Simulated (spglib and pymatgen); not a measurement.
**LaTiO3 structure problem**

An unreduced description of a crystal follows.

```yaml
crystal:
  lattice:
    - [5.67330, 0.00000, 5.56856]
    - [5.67330, -7.93829, 5.56856]
    - [0.00000, 0.00000, -5.56856]
  atoms:
    - { symbol: La, position: [0.61096, 0.85745, 0.22620] }
    - { symbol: La, position: [0.70570, 0.35745, 0.32094] }
    - { symbol: La, position: [0.11096, 0.85745, 0.21108] }
    - { symbol: La, position: [0.20570, 0.35745, 0.30582] }
    - { symbol: O, position: [0.23439, 0.57061, 0.26375] }
    - { symbol: O, position: [0.67160, 0.85745, 0.84784] }
    - { symbol: O, position: [0.17160, 0.85745, 0.71072] }
    - { symbol: O, position: [0.58227, 0.64429, 0.26827] }
    - { symbol: O, position: [0.73439, 0.57061, 0.84671] }
    - { symbol: O, position: [0.64506, 0.35745, 0.82130] }
    - { symbol: O, position: [0.08227, 0.64429, 0.68531] }
    - { symbol: O, position: [0.14506, 0.35745, 0.68418] }
    - { symbol: O, position: [0.16071, 0.14429, 0.84671] }
    - { symbol: O, position: [0.66071, 0.14429, 0.26375] }
    - { symbol: O, position: [0.65595, 0.07061, 0.68531] }
    - { symbol: O, position: [0.15595, 0.07061, 0.26827] }
    - { symbol: Ti, position: [0.90833, 0.60745, 0.76601] }
    - { symbol: Ti, position: [0.90833, 0.10745, 0.76601] }
    - { symbol: Ti, position: [0.40833, 0.60745, 0.76601] }
    - { symbol: Ti, position: [0.40833, 0.10745, 0.76601] }
```

Q: Determine the space group and list the independent atoms.

A: Orthorhombic, point group mmm, Pearson symbol oP20; the primitive cell holds 20 atoms. Sites, in one of the equivalent choices of origin:

Space group Pnma (No. 62); a = 5.6733 Å, b = 7.9383 Å, c = 5.5686 Å, α = β = γ = 90.00°

| atom | site | symmetry | x | y | z |
|---|---|---|---|---|---|
| La | 4c | .m. | 0.0474 | 0.2500 | 0.9924 |
| Ti | 4b | -1 | 0.0000 | 0.0000 | 0.5000 |
| O | 8d | 1 | 0.2108 | 0.5368 | 0.2085 |
| O | 4c | .m. | 0.4867 | 0.2500 | 0.0686 |

The structure is the DFT-relaxed one (GGA, GGA+U or r2SCAN) of Materials Project entry mp-22013. Analysis: spglib and pymatgen, 0.01 Å.
